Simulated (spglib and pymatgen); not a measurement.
## TmAlNi4 in Cmmm

Space group Cmmm (No. 65); a = 4.9280 Å, b = 8.2852 Å, c = 3.9738 Å, α = β = γ = 90.00°

```json
[
 {"atom": "Tm", "site": "2b", "symmetry": "mmm", "x": "0.0000", "y": "0.5000", "z": "0.0000"},
 {"atom": "Al", "site": "2d", "symmetry": "mmm", "x": "0.5000", "y": "0.5000", "z": "0.5000"},
 {"atom": "Ni", "site": "4i", "symmetry": "m2m", "x": "0.0000", "y": "0.1683", "z": "0.0000"},
 {"atom": "Ni", "site": "4f", "symmetry": "..2/m", "x": "0.2500", "y": "0.2500", "z": "0.5000"}
]
```

All Al atoms are moved by 0.15 Å along [010], the rest is kept.

Q: Which space group has the crystal after this change?

A: Orthorhombic, point group mm2 (order 4, from 8), Pearson symbol oS12. Sites in one of the equivalent settings:

Space group Amm2 (No. 38); a = 3.9738 Å, b = 4.9280 Å, c = 8.2852 Å, α = β = γ = 90.00°

| atom | site | symmetry | x | y | z |
|---|---|---|---|---|---|
| Tm | 2a | mm2 | 0.0000 | 0.0000 | 0.5000 |
| Al | 2b | mm2 | 0.5000 | 0.5000 | 0.4819 |
| Ni | 2a | mm2 | 0.0000 | 0.0000 | 0.1683 |
| Ni | 2a | mm2 | 0.0000 | 0.0000 | 0.8317 |
| Ni | 4e | m.. | 0.5000 | 0.2500 | 0.2500 |

Structure: Materials Project mp-1216573, relaxed with DFT. (spglib and pymatgen; tolerance 0.01 Å.)
